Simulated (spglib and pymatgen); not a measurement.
**Sc5(Si5Rh2)2 structure problem**

A powder of Sc5(Si5Rh2)2 is tetragonal.

Simulated powder pattern, Ag Kα, λ = 0.560885 Å (kinematic, ideal powder, no thermal factors, no anomalous dispersion; the 18 strongest lines at most, above 1 %, up to 2θ = 30°):

| 2θ (°) | I/Imax (%) |
|---|---|
| 7.32 | 68 |
| 7.91 | 39 |
| 10.37 | 35 |
| 10.79 | 50 |
| 13.05 | 100 |
| 13.22 | 15 |
| 13.31 | 33 |
| 13.56 | 34 |
| 14.68 | 21 |
| 15.79 | 19 |
| 15.87 | 46 |
| 16.42 | 34 |
| 16.63 | 15 |
| 16.70 | 28 |
| 17.50 | 18 |
| 18.25 | 39 |
| 22.91 | 26 |
| 24.65 | 21 |

Question: Index the lines and give the lattice centring and cell parameters.

Answer: Centring P, a = 12.4183 Å, b = 12.4183 Å, c = 4.0636 Å, α = 90.00°, β = 90.00°, γ = 90.00°. Lines: 7.32° (220), 7.91° (001), 10.37° (400), 10.79° (221), 13.05° (401), 13.22° (510), 13.31° (411), 13.56° (331), 14.68° (440), 15.79° (610), 15.87° (002), 16.42° (620), 16.63° (540), 16.70° (441), 17.50° (222)+(601), 18.25° (621), 22.91° (622)+(821), 24.65° (841)+(642). The structure behind the pattern has space group P4/mbm (No. 127); the lines alone need not fix it.

Coordinates from mp-1196760 of the Materials Project (computed, not measured). Analysis: spglib and pymatgen, 0.01 Å.
